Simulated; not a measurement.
The density of states at the Fermi level in a series of structures.

Cell A: Be (hcp, P6₃/mmc), 2 atoms in the cell, k-point mesh 30×30×16 on the run's own vectors.
```yaml
crystal:
  lattice:
    - [2.26394, 0.00000, 0.00000]
    - [-1.13197, 1.96063, 0.00000]
    - [0.00000, 0.00000, 3.56263]
  atoms:
    - { symbol: Be, position: [0.33333, 0.66667, 0.75000] }
    - { symbol: Be, position: [0.66667, 0.33333, 0.25000] }
```

Cell B: Be (bcc, Im-3m), 1 atom in the cell; this is a structure built by hand that this text hasn't matched to a measured one, k-point mesh 34×34×34 on the run's own vectors.
```
Be
1.0
   -1.25017     1.25017     1.25017
    1.25017    -1.25017     1.25017
    1.25017     1.25017    -1.25017
Be
1
Cartesian
  0.00000   0.00000   0.00000
```

Cell C: Ga (Cmce), 4 atoms in the cell, k-point mesh 16×16×14 on the run's own vectors.
```
Ga
1.0
    2.29531    -3.86874     0.00000
    2.29531     3.86874     0.00000
    0.00000     0.00000     4.57677
Ga
4
Cartesian
  2.29531   1.20895   1.91013
  2.29531  -2.65979   0.37825
  2.29531  -1.20895   2.66664
  2.29531   2.65979   4.19852
```

Cell D: Bi (bcc, Im-3m), 1 atom in the cell; this is a structure built by hand that this text hasn't matched to a measured one, k-point mesh 22×22×22 on the run's own vectors.
```xyz
1
Lattice="-1.9922 1.9922 1.9922 1.9922 -1.9922 1.9922 1.9922 1.9922 -1.9922" Properties=species:S:1:pos:R:3 pbc="T T T"
Bi     0.0000     0.0000     0.0000
```

Plane-wave PAW calculations with the program, its PAW set soft_1, cutoff 500 eV. The structures are at rest with PBE; other levels are single points on them. Neutral cells; Fermi-Dirac smearing of at most 0.10 eV in the solids, energies taken to zero width. The lattices are those relaxed with PBE, so at other levels the solids can be strained. Spin-orbit coupling is left out. A dispersion term ran beside these levels; it doesn't touch the electrons. Both spins, broadened by a Gaussian of 0.2 eV on the run's mesh.

Q: What does r2SCAN give for the density of states at the Fermi level of each cell (states/eV per atom)?

A: 
| system | r2SCAN |
|---|---|
| A | 0.05 |
| B | 0.15 |
| C | 0.20 |
| D | 0.67 |

With r2SCAN the value is lowest for A and highest for D.
